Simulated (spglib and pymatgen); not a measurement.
# DyRu3C: one structure

This cell was written in a non-standard basis with a shifted origin.

```
CELL_PARAMETERS angstrom
     -5.02131    -1.96195     2.26451
      3.01620     2.50625     1.31022
     -1.99436     3.24313    -1.61246
ATOMIC_POSITIONS crystal
  C  0.17089 0.91821 0.65559
  Dy 0.67089 0.91821 0.15559
  Ru 0.17089 0.91821 0.15559
  Ru 0.67089 0.41821 0.65559
  Ru 0.17089 0.41821 0.65559
```

Q: What is the symmetry of this crystal? Give space group, standard cell and sites.

A: Cubic, point group m-3m, Pearson symbol cP5, anti-perovskite structure; the primitive cell holds 5 atoms. Sites, in one of the equivalent choices of origin:

Space group Pm-3m (No. 221); a = 4.135 Å, b = 4.135 Å, c = 4.135 Å, α = 90.00°, β = 90.00°, γ = 90.00°

```
atom  site  symmetry       x       y       z
----  ----  --------  ------  ------  ------
Dy      1b      m-3m  0.5000  0.5000  0.5000
Ru      3d    4/mm.m  0.0000  0.0000  0.5000
C       1a      m-3m  0.0000  0.0000  0.0000
```

Structure: Materials Project mp-1206121, relaxed with DFT. By spglib and pymatgen, symprec 0.01 Å.
